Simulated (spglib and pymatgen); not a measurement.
Nd2Se3: tetragonal, a = 8.9411 Å, b = 8.9411 Å, c = 26.7899 Å, α = 90.00°, β = 90.00°, γ = 90.00°.

Task: Give the spacings of the planes (1 1 -2) and (320) and the angle between them.

Result: d(1 1 -2) = 5.717 Å, d(320) = 2.480 Å, angle between normals 27.5°; both lie in the zone [4 -6 -1].

Task: Give the spacings of the planes (0 1 -1) and (-1 1 3) and the angle between them.

Result: d(0 1 -1) = 8.481 Å, d(-1 1 3) = 5.160 Å, angle between normals 68.6°; both lie in the zone [411].

Task: Give the spacings of the planes (0 3 -1) and (223) and the angle between them.

Result: d(0 3 -1) = 2.962 Å, d(223) = 2.980 Å, angle between normals 51.3°; both lie in the zone [11 -2 -6].

The structure is the DFT-relaxed one (GGA, GGA+U or r2SCAN) of Materials Project entry mp-32688. Analysis: spglib and pymatgen, 0.01 Å.
